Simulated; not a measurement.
Isomers of C2H2, B3LYP-D3(BJ)/def2-TZVP minima from an xTB search, which can miss the lowest.
Isomer 1, SMILES C#C (charge 0, multiplicity 1):
| atom | x (Å) | y (Å) | z (Å) |
|---|---|---|---|
| C | 0.5860 | 0.0658 | -0.1013 |
| C | -0.5860 | -0.0659 | 0.1013 |
| H | 1.6268 | 0.1827 | -0.2812 |
| H | -1.6268 | -0.1827 | 0.2812 |
Isomer 2, SMILES [C]=C (charge 0, multiplicity 1, Z-matrix in Å and degrees):
```
C
C 1 1.2908
H 1 1.0874 2 120.47
H 1 1.0874 3 119.08 2 180.00
```

Frozen-core correlation.

Run with Gaussian orbitals. Each number belongs to the level named beside it.

The energy of isomer 2 above isomer 1 is E(isomer 2) − E(isomer 1). Total energies (hartree):

```json
[
 {"level": "HF/cc-pVTZ", "isomer 2": "-76.7939301", "isomer 1": "-76.8498994"},
 {"level": "CCSD(T)/cc-pVTZ", "isomer 2": "-77.1167369", "isomer 1": "-77.1873277"},
 {"level": "HF/cc-pVQZ", "isomer 2": "-76.7988501", "isomer 1": "-76.8549326"},
 {"level": "CCSD(T)/cc-pVQZ", "isomer 2": "-77.1376516", "isomer 1": "-77.2091364"}
]
```

Problem. Work out the energy of isomer 2 above isomer 1 at the basis-set limit: extrapolate the CCSD(T) correlation part as X⁻³, take Hartree–Fock from the larger set.

Solution. 
1. Differences (1 hartree = 627.509 kcal/mol): HF/cc-pVTZ 35.121; CCSD(T)/cc-pVTZ 44.296; HF/cc-pVQZ 35.192; CCSD(T)/cc-pVQZ 44.857.
2. Correlation parts, CCSD(T) less HF: 9.175 in cc-pVTZ (X = 3), 9.665 in cc-pVQZ (X = 4).
3. Limit (4³·(9.665) − 3³·(9.175))/(4³ − 3³) = 10.023; with HF/cc-pVQZ it gives 45.215.
Result: 45.21 kcal/mol, against 44.30 at CCSD(T)/cc-pVTZ. It is an estimate of this method's limit, not of the exact value.
